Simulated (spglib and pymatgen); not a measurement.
This cell was written in a non-standard basis with a shifted origin.

```
HoNO4
1.0
   -4.36135     3.25029     0.43568
    4.14115     6.42727    -6.49449
    0.73731     6.69566    -8.39930
Ho N O
2 2 8
Direct
  0.98288   0.65507   0.05380
  0.48288   0.88095   0.05380
  0.60672   0.68267   0.80612
  0.10672   0.34871   0.80612
  0.37481   0.42587   0.66832
  0.99445   0.29115   0.53066
  0.87481   0.88111   0.66832
  0.49445   0.29115   0.53066
  0.47643   0.88111   0.66832
  0.97643   0.42587   0.66832
  0.99337   0.22454   0.03282
  0.49337   0.35344   0.03282
```

Find the space group, the conventional cell and the occupied Wyckoff positions.

Orthorhombic, point group mm2, Pearson symbol oS24; the primitive cell holds 12 atoms. Sites, in one of the equivalent choices of origin:

Space group Aem2 (No. 39); a = 10.0318 Å, b = 5.4567 Å, c = 5.6009 Å, α = β = γ = 90.00°

```csv
atom,site,symmetry,x,y,z
Ho,4c,.m.,0.1129,0.2500,0.5412
N,4c,.m.,0.6670,0.2500,0.4174
O,4c,.m.,0.4355,0.2500,0.0307
O,4a,..2,0.0000,0.0000,0.2797
O,8d,1,0.7276,0.0508,0.3485
```

Structure: Materials Project mp-1224153, relaxed with DFT. Analysis: spglib and pymatgen, 0.01 Å.
